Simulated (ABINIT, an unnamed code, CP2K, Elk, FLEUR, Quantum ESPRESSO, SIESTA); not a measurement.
Code comparison for RbCaI3 (P1, 5 atoms in the cell)

Self-consistent single point.

```
RbCaI3
1.0
    4.39332    -4.38915     0.00000
    4.39332     4.38915     0.00000
   -0.00628     0.00000     6.20769
Rb Ca I
1 1 3
Direct
  0.00696   0.99652   0.00310
  0.50439   0.50889   0.47859
  0.49953   0.00324   0.48004
  0.00407   0.50643   0.48594
  0.49020   0.49006   0.99021
```

All programs got the same cell, k-point mesh and kind of occupations (some realise fixed ones as a very narrow smearing) (in the unnamed code's words: kpoints.mp_grid.grid = 2 2 2; scf.occupations.method = fixed); potentials, basis and cutoffs are each program's usual ones.

```tsv
code	model	pressure (GPa)	largest force (eV/Å)	gap on the mesh (eV)	cutoff
FLEUR	PBEsol, all-electron FLAPW (FLEUR), scalar-relativistic valence	–	0.217	3.351	Kmax 3.8 1/bohr
Quantum ESPRESSO	PBEsol, GBRV 1.5 ultrasoft (PBESOL) pseudopotentials	-0.85	0.211	3.323	40 Ry
Elk	PBEsol, all-electron FP-LAPW, Elk's shipped species files, default APW+lo basis	–	–	3.335	default
ABINIT	PBEsol, norm-conserving pseudopotentials (PseudoDojo nc-sr-04 PBEsol standard)	-0.87	0.209	3.322	70 Ry
SIESTA	GGA PBEsol, numerical atomic orbitals TZP, PseudoDojo PBEsol standard norm-conserving potentials (rewritten from UPF to PSML)	-0.50	0.419	3.124	grid 300 Ry
unnamed code	PBEsol, PAW files made with PBE	-0.86	0.210	3.324	30.9 Ry
CP2K	PBEsol, GPW, DZVP-MOLOPT-PBE-GTH basis, GTH-PBE potentials (POTENTIAL_UZH)	-0.69	0.226	3.089	grid 500 Ry
```

Size of the force on each atom (eV/Å): Sizes of forces hide their directions.

```csv
code,Rb1,Ca2,I3,I4,I5
FLEUR,0.034,0.187,0.052,0.054,0.217
Quantum ESPRESSO,0.031,0.181,0.049,0.055,0.211
ABINIT,0.032,0.179,0.048,0.054,0.209
SIESTA,0.019,0.419,0.147,0.046,0.406
unnamed code,0.032,0.180,0.049,0.054,0.210
CP2K,0.034,0.180,0.045,0.069,0.226
```

A dash marks a value that a program does not give, or that is left out as unsure.

Gaps are read on the mesh.

The spread over the programs that give each value: pressure within 0.37 GPa; largest force within 0.210 eV/Å; gap on the mesh within 0.262 eV.

The starting cell comes from a database of computed structures (which also holds hypothetical and non-ambient phases and stackings), without a prior relaxation at this level. Its atoms were displaced at random from the sites of space group no. 8. On the unnamed code's run: Spin-orbit coupling is off.

Question: Why do the programs differ, and what cannot be compared?

Answer: Differences of this kind can come from the potentials, where these differ, and from what each basis and cutoff leave unconverged. The valence holds different numbers of electrons (FLEUR 70, Quantum ESPRESSO 40, ABINIT 40, SIESTA 40, the unnamed code 70, CP2K 40). The zero of total energies and Fermi levels follows the potentials and each program's conventions, so they are not compared here. SIESTA and CP2K use small atom-centred bases, whose incompleteness enters pressures, forces and empty levels differently from a plane-wave cutoff. FLEUR and Elk treat all electrons, but the usual bases taken here (sphere radii, linearisation, local orbitals, empty states) were not tested for convergence, so the values are no reference for the others. The unnamed code's pressure is given at a fixed set of plane waves, as the other plane-wave codes print theirs. In the gap, SIESTA (by 0.200) and CP2K (by 0.234) lie more than 0.12 eV from the median of the plane-wave programs. In the force vectors, SIESTA (by 0.241) lies more than 0.08 eV/Å from the median of the plane-wave programs.

The shared mesh is coarse (it stands for a supercell whose shortest vector is 12 Å), so the values are not converged in it.

Left out of this page: GPAW (failed or unconverged).

Keys are those of the unnamed code.
